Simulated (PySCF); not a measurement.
Gas-phase reaction: 6 SiH2 ⇌ i-Si4H10 + 2 SiH

Energies from PySCF, thermal terms from the rigid-rotor harmonic-oscillator model, ideal gas at 1 bar. † marks an energy on the PBE0/def2-TZVP geometry and frequencies; other levels use their own. 6-31G* has spherical d functions here. Open shells (unrestricted): SiH (multiplicity 2, electronic degeneracy 4); the rest are closed-shell singlets. Spin-orbit splitting is ignored; it lowers the true energy and changes the entropy of SiH. B3LYP is the form with VWN-RPA correlation. The harmonic model lacks anharmonicity and excited electronic states, which grow with temperature; levels with a mode under 35 cm⁻¹ are left out. Internal rotation in i-Si4H10 is treated as a harmonic vibration of one conformer, which makes the entropy rough.

ΔH° and ΔS° at 298 K: B3LYP/6-31G* -694 kJ, -438 J/K; B3LYP/def2-TZVP† -685 kJ, -439 J/K; BLYP/def2-TZVP† -642 kJ, -439 J/K.

Question: With the heat capacities included, give log10 K (1 bar) at 500, 600, 1000, 1400, 1800 K from B3LYP/6-31G*, B3LYP/def2-TZVP†, BLYP/def2-TZVP†.

Answer: 
| T (K) | B3LYP/6-31G* | B3LYP/def2-TZVP† | BLYP/def2-TZVP† |
|---|---|---|---|
| 500 | 49.7 | 48.7 | 44.3 |
| 600 | 37.8 | 36.9 | 33.2 |
| 1000 | 14.1 | 13.6 | 11.4 |
| 1400 | 4.2 | 3.9 | 2.3 |
| 1800 | -1.1 | -1.3 | -2.6 |
